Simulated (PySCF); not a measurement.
Gas-phase reaction: 4 Ga(CH3)3 → 4 GaH3 + 3 C4H8 (cyclic)

Method: PySCF energies plus ideal-gas RRHO corrections (1 bar). † marks an energy on the PBE0/def2-TZVP geometry and frequencies; other levels use their own. MP2 and CCSD(T) freeze the core. 6-31G* has spherical d functions here. All species are closed-shell singlets. B3LYP is the form with VWN-RPA correlation. Ga: all electrons, no relativistic terms. GaH3: computed as isolated molecules; such fragments, hydroxides, amides, oligomers or adducts are transient or little studied in the gas. MP2 isn't extrapolated to the basis-set limit. CCSD(T) isn't extrapolated to the basis-set limit.

| level | ΔH°(298 K), kJ |
|---|---|
| B3LYP/def2-TZVP† | 680 |
| CCSD(T)/def2-SVP† | 584 |
| HF/6-31G* | 538 |
| HF/def2-TZVP† | 581 |
| M06-2X/def2-TZVP† | [?] |
| MP2/def2-TZVPP† | 767 |
| PBE/def2-TZVP† | 689 |
| PBE0/def2-SVP† | 618 |
| PBE0/def2-TZVP | [?] |
| r2SCAN/def2-TZVP† | [?] |
| LDA/def2-TZVP† | [?] |

### Question
Fill in the missing entries.

### Answer

- M06-2X/def2-TZVP†, ΔH°(298 K), kJ: 763
- PBE0/def2-TZVP, ΔH°(298 K), kJ: 680
- r2SCAN/def2-TZVP†, ΔH°(298 K), kJ: 726
- LDA/def2-TZVP†, ΔH°(298 K), kJ: 701
